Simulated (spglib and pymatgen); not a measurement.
Sm(AgGe)2: one structure

A powder of Sm(AgGe)2 is tetragonal.

Simulated powder pattern, Co Kα, λ = 1.79026 Å (kinematic, ideal powder, no thermal factors, no anomalous dispersion; the 18 strongest lines at most, above 1 %, up to 2θ = 90°):

```tsv
2θ (°)	I/Imax (%)
18.56	2.3
34.73	2.4
37.44	34
37.62	9.8
39.66	100
49.93	44
52.13	12
54.13	22
64.04	15
64.16	8.2
69.27	9.8
73.29	14
76.72	16
79.87	2.0
80.32	4.6
85.33	3.5
85.44	3.8
86.71	22
```

Task: Assign Miller indices and find the cell.

Result: Centring I, a = b = 4.242 Å, c = 11.104 Å, α = β = γ = 90.00°. Lines: 18.56° (002), 34.73° (110), 37.44° (103), 37.62° (004), 39.66° (112), 49.93° (200), 52.13° (114), 54.13° (105), 64.04° (213), 64.16° (204), 69.27° (116), 73.29° (220), 76.72° (215), 79.87° (206), 80.32° (008), 85.33° (303), 85.44° (224), 86.71° (312). The structure behind the pattern has space group I4/mmm (No. 139); the lines alone need not fix it.

The structure is the DFT-relaxed one (GGA, GGA+U or r2SCAN) of Materials Project entry mp-972680. Worked out with spglib and pymatgen to 0.01 Å.
